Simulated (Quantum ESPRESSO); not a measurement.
```xyz
10
Lattice="0.0000 4.3785 4.3785 4.3785 0.0000 4.3785 4.3785 4.3785 0.0000" Properties=species:S:1:pos:R:3 pbc="T T T"
K      4.3785     4.3785     4.3785
Rb     6.5678     6.5678     6.5678
Rb     2.1893     2.1893     2.1893
Ga     0.0000     0.0000     0.0000
F      4.3785     6.8607     4.3786
F      4.3785     1.8964     4.3785
F      1.8964     4.3785     4.3785
F      6.8607     4.3785     4.3785
F      4.3785     4.3785     6.8607
F      4.3785     4.3785     1.8964
```
Geometry: a computed entry of the Materials Project; it was not checked against measured cells. It is KRb2GaF6 in Fm-3m; whether this form has been observed was not checked. Stability against distortions was not tested. Forces on the atoms reach 0.33 eV/Å at this level.

A lattice sum over point charges, one formal value an element (K +1, Rb +1, Ga +3, F -1), with no Sternheimer factor, costs far less than a self-consistent run. Taken along the main axis of each site's self-consistent tensor, it gives:

| site | V along that axis, point charges (a.u.) |
|---|---|
| F (atoms 5, 6, 7, 8, 9, 10) | 0.110 |

Q: How do the values of the PAW reconstruction of the field gradient on a scalar-relativistic PBE ground state (a modified build of Quantum ESPRESSO, JTH datasets) compare?

A: 
```json
[
 {"site": "F", "Vzz, PAW (a.u.)": "0.809", "PAW over point charges": "7.3"}
]
```
  Cores are frozen. Against all-electron runs on small test molecules, this scheme's |Vzz| missed by −6 to +4 % (−29 % in KF) on F.
